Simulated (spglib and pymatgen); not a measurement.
Space group C2/m (No. 12); a = 10.387 Å, b = 3.300 Å, c = 5.392 Å, α = γ = 90.00°, β = 106.33°

| atom | site | symmetry | x | y | z |
|---|---|---|---|---|---|
| Lu | 4i | m | 0.1081 | 0.5000 | 0.3150 |
| Cr | 4i | m | 0.3454 | 0.5000 | 0.1183 |
| C | 4i | m | 0.2820 | 0.0000 | 0.2362 |
| C | 2a | 2/m | 0.0000 | 0.0000 | 0.0000 |

Task: Describe the stacking of atomic layers parallel to (110) and the surface mesh of an ideal cut.

Result: Surface mesh 5.392 Å × 5.449 Å, angle 105.5°, area 28.31 Å². The stacking repeats (up to a lateral shift) every 3.133 Å. Layers (atoms within 0.1 Å grouped), per mesh:

```
layer  height (Å)  atoms  gap to next (Å)
-----  ----------  -----  ---------------
1            0.00     Lu             0.34
2            0.34      C             0.40
3            0.74     Cr             0.48
4            1.23      C             0.48
5            1.71     Cr             0.40
6            2.11      C             0.34
7            2.46     Lu             0.68
```

Coordinates from mp-1025175 of the Materials Project (computed, not measured). (spglib and pymatgen; tolerance 0.01 Å.)
